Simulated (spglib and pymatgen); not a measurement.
Simulated powder pattern, Co Kα, λ = 1.79026 Å (kinematic, ideal powder, no thermal factors, no anomalous dispersion; the 14 strongest lines at most, above 1 %, up to 2θ = 90°):

| 2θ (°) | I/Imax (%) |
|---|---|
| 38.27 | 33 |
| 43.96 | 93 |
| 45.08 | 40 |
| 45.92 | 54 |
| 47.67 | 28 |
| 48.47 | 14 |
| 49.12 | 100 |
| 53.29 | 24 |
| 70.86 | 18 |
| 79.42 | 23 |
| 79.83 | 20 |
| 80.03 | 14 |
| 83.61 | 18 |
| 86.18 | 17 |

Task: To which candidate does the pattern belong?
A) WSe2, P-6m2 (No. 187), a = b = 3.3179 Å, c = 16.6581 Å, α = β = 90.00°, γ = 120.00°
B) WCl3, R-3, hexagonal axes (No. 148), a = b = 15.1554 Å, c = 8.8729 Å, α = β = 90.00°, γ = 120.00°
C) WCl6, P-3m1 (No. 164), a = b = 10.7358 Å, c = 5.8213 Å, α = β = 90.00°, γ = 120.00°
D) PW3, I-4 (No. 82), a = b = 9.9064 Å, c = 4.8578 Å, α = β = γ = 90.00°

Result: D, PW3, I-4 (No. 82), a = b = 9.9064 Å, c = 4.8578 Å, α = β = γ = 90.00°

Other candidates: WCl3, DFT-relaxed, Materials Project mp-23269; WCl6, DFT-relaxed, Materials Project mp-23178; WSe2, DFT-relaxed, Materials Project mp-1023936.

Coordinates from mp-1106195 of the Materials Project (computed, not measured). (spglib and pymatgen; tolerance 0.01 Å.)
